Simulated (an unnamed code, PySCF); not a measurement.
Bond stretch in NaH, singlet.

- RMP2/3-21G = restricted MP2 (frozen core)/3-21G in PySCF
- RCCSD = CCSD on RHF/cc-pVDZ, frozen core run with the unnamed code
- UKS-BP86/6-31G* = unrestricted BP86/6-31G*, spherical d run with PySCF

Total energies in hartree (comparable only within one method and basis):

```csv
R / Å,RMP2/3-21G,RCCSD,UKS-BP86/6-31G*
1.42,-161.35674,-162.37665,-162.80810
1.51,-161.37165,-162.39209,-162.82234
1.64,-161.38539,-162.40587,-162.83507
1.68,-161.38820,-162.40858,-162.83755
1.77,-161.39262,-162.41269,-162.84122
1.83,-161.39434,-162.41418,-162.84247
1.89,-161.39526,-162.41488,-162.84293
1.94,-161.39549,-162.41496,-162.84283
2.00,-161.39524,-162.41455,-162.84221
2.08,-161.39413,-162.41331,-162.84071
2.20,-161.39119,-162.41034,-162.83737
2.39,-161.38442,-162.40395,-162.83047
2.58,-161.37620,-162.39660,-162.82263
2.86,-161.36311,-162.38566,-162.81084
3.09,-161.35240,-162.37746,-162.80206
3.48,-161.33567,-162.36641,-162.79070
3.78,-161.32455,-162.36068,-162.78450
4.14,-161.31348,-162.35653,-162.77919
4.63,-161.30264,-162.35389,-162.77459
5.17,-161.29673,-162.35282,-162.77170
5.63,-161.29701,-162.35249,-162.77029
6.59,-161.31195,-162.35231,-162.76908
7.67,-161.34111,-162.35228,-162.76895
```

The restricted form behind RMP2/3-21G keeps the bonding electrons paired and can't separate into open-shell fragments. With two correlated electrons CCSD is exact in the basis where it finds the lowest root (RCCSD). The unrestricted determinant behind UKS-BP86/6-31G* is spin-contaminated at 3.09 to 7.67 Å (<S²> up to 1.0, against 0.00 for a pure singlet).
